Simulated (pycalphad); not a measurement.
## Effect of Ni content in Cu-Ni

Computed with pycalphad from the COST 507 light-alloy database (1999), at 1 atm. These are 1990s assessments: newer ones move some temperatures and phases. Phase fractions are per mole of atoms. Kinetics are ignored, which matters at the lower temperatures.

Q: One of these alloys has its liquidus at 1097 °C, its solidus at 1093 °C, and holds fcc 1.00 at 277 °C. Which?
A. Cu-0.462Ni (wt.%)
B. Cu-7.435Ni (wt.%)
C. Cu-2.777Ni (wt.%)
D. Cu-1.85Ni (wt.%)
E. Cu-5.567Ni (wt.%)
F. Cu-0.9243Ni (wt.%)

A: D, Cu-1.85Ni (wt.%). The others: Cu-0.462Ni (wt.%), liquidus 1088, solidus 1087; Cu-0.9243Ni (wt.%), liquidus 1091, solidus 1089; Cu-2.777Ni (wt.%), liquidus 1103, solidus 1097; Cu-5.567Ni (wt.%), liquidus 1120, solidus 1108; Cu-7.435Ni (wt.%), liquidus 1132, solidus 1116
